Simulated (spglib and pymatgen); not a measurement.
A powder of K₂SnCl₆ is cubic.

Simulated powder pattern, Cu Kα1, λ = 1.54056 Å (kinematic, ideal powder, no thermal factors, no anomalous dispersion; the 18 strongest lines at most, above 1 %, up to 2θ = 90°):

| 2θ (°) | I/Imax (%) |
|---|---|
| 15.30 | 100 |
| 17.68 | 41 |
| 25.11 | 46 |
| 29.53 | 50 |
| 30.88 | 36 |
| 35.81 | 94 |
| 39.14 | 19 |
| 40.21 | 19 |
| 44.23 | 20 |
| 47.07 | 22 |
| 51.54 | 59 |
| 54.09 | 21 |
| 61.30 | 9.7 |
| 64.34 | 19 |
| 66.58 | 12 |
| 70.22 | 9.7 |
| 72.36 | 10 |
| 86.85 | 25 |

**Question.** Index the lines and give the lattice centring and cell parameters.

**Answer.** With 1/d² = (h² + k² + l²)/a², the values of sin²θ stand in the ratios 3 : 4 : 8 : 11 : 12 : 16 : 19 : 20 : 24 : 27 : 32 : 35 : 44 : 48 : 51 : 56 : 59 : 80. Centring F, a = 10.0227 Å, b = 10.0227 Å, c = 10.0227 Å, α = 90.00°, β = 90.00°, γ = 90.00°. Lines: 15.30° (111), 17.68° (200), 25.11° (220), 29.53° (311), 30.88° (222), 35.81° (400), 39.14° (331), 40.21° (420), 44.23° (422), 47.07° (511)+(333), 51.54° (440), 54.09° (531), 61.30° (622), 64.34° (444), 66.58° (551)+(711), 70.22° (642), 72.36° (553)+(731), 86.85° (840). The structure behind the pattern has space group Fm-3m (No. 225); the lines alone need not fix it.

Structure: Materials Project mp-23499, relaxed with DFT. (spglib and pymatgen; tolerance 0.01 Å.)
